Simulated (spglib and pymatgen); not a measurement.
## BaYFe₂O₅: a form to analyse

Data:

```xyz
9
Lattice="3.9835 0.0000 0.0000 0.0000 3.9835 0.0000 0.0000 0.0000 7.6111" Properties=species:S:1:pos:R:3 pbc="T T T"
Ba     0.0000     0.0000     0.0000
Y      0.0000     0.0000     3.8056
Fe     1.9918     1.9918     2.0414
Fe     1.9918     1.9918     5.5697
O      1.9918     0.0000     2.3865
O      1.9918     0.0000     5.2247
O      0.0000     1.9918     2.3865
O      0.0000     1.9918     5.2247
O      1.9918     1.9918     0.0000
```

Q: What is the symmetry of this crystal? Give space group, standard cell and sites.

A: Tetragonal, point group 4/mmm, Pearson symbol tP9; the primitive cell holds 9 atoms. Sites, in one of the equivalent choices of origin:

Space group P4/mmm (No. 123); a = b = 3.9835 Å, c = 7.6111 Å, α = β = γ = 90.00°

```tsv
atom	site	symmetry	x	y	z
Ba	1a	4/mmm	0.0000	0.0000	0.0000
Y	1b	4/mmm	0.0000	0.0000	0.5000
Fe	2h	4mm	0.5000	0.5000	0.2682
O	4i	2mm.	0.0000	0.5000	0.3136
O	1c	4/mmm	0.5000	0.5000	0.0000
```

The structure is the DFT-relaxed one (GGA, GGA+U or r2SCAN) of Materials Project entry mp-20946. Worked out with spglib and pymatgen to 0.01 Å.
